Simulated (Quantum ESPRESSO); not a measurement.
Field gradients of Rb$_{2}$YInI$_{6}$ from the PAW reconstruction of the field gradient on a scalar-relativistic PBE ground state (a modified build of Quantum ESPRESSO, JTH datasets), 20 Ha, k-mesh 3×3×3 through Γ:

```
CELL_PARAMETERS angstrom
      0.00000     6.36583     6.36583
      6.36583     0.00000     6.36583
      6.36583     6.36583     0.00000
ATOMIC_POSITIONS crystal
  Rb 0.75000 0.75000 0.75000
  Rb 0.25000 0.25000 0.25000
  Y  0.00000 0.00000 0.00000
  In 0.50000 0.50000 0.50000
  I  0.76206 0.23794 0.23794
  I  0.23794 0.76206 0.76206
  I  0.23794 0.76206 0.23794
  I  0.76206 0.23794 0.76206
  I  0.23794 0.23794 0.76206
  I  0.76206 0.76206 0.23794
```
The cell comes from the Materials Project (a computed structure). It is Rb2YInI6 in Fm-3m; whether this form has been observed was not checked. Stability against distortions was not tested. The run has no spin polarisation.

Vzz is the sum of three terms, each taken along its main axis: the smooth valence density, the ions (nucleus and frozen core) with the augmentation charges of all other spheres, and the all-electron minus smooth density in the atom's own sphere. The split hangs on the datasets.  Cores are frozen. I had no test against all-electron runs. Spin–orbit coupling is left out, a limit on I.

| site | smooth valence density | ions and other spheres | own sphere | Vzz (a.u.) |
|---|---|---|---|---|
| I (atoms 5, 6, 7, 8, 9, 10) | -0.141 | 0.163 | ? | ? |

Problem. Complete the blanks.

Solution. 
- I (atoms 5, 6, 7, 8, 9, 10), own sphere: 2.010
- I (atoms 5, 6, 7, 8, 9, 10), Vzz (a.u.): 2.031
